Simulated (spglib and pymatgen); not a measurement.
```yaml
crystal:
  lattice:
    - [3.98372, 2.30000, 2.63821]
    - [-3.98372, 2.30000, 2.63821]
    - [0.00000, -4.60000, 2.63821]
  atoms:
    - { symbol: Cs, position: [0.50000, 0.50000, 0.50000] }
    - { symbol: Ru, position: [0.00000, 0.00000, 0.00000] }
    - { symbol: F, position: [0.24876, 0.24877, 0.91853] }
    - { symbol: F, position: [0.75123, 0.75123, 0.08147] }
    - { symbol: F, position: [0.91853, 0.24877, 0.24877] }
    - { symbol: F, position: [0.08147, 0.75123, 0.75123] }
    - { symbol: F, position: [0.24876, 0.91853, 0.24877] }
    - { symbol: F, position: [0.75123, 0.08147, 0.75123] }
```

Task: Compute the reciprocal basis b1, b2, b3 (a_i·b_j = 2π δ_ij).

Result: rows in 1/Å:
```
 0.7886   0.4553   0.7939
-0.7886   0.4553   0.7939
 0.0000  -0.9106   0.7939
```

Zone volume 1.710 Å⁻³.

Task: Reduce the Γ-centred 9×9×9 Monkhorst–Pack mesh by symmetry and time reversal: how many points are left?

Result: 85 of 729.

The structure is the DFT-relaxed one (GGA, GGA+U or r2SCAN) of Materials Project entry mp-8015. (spglib and pymatgen; tolerance 0.01 Å.)
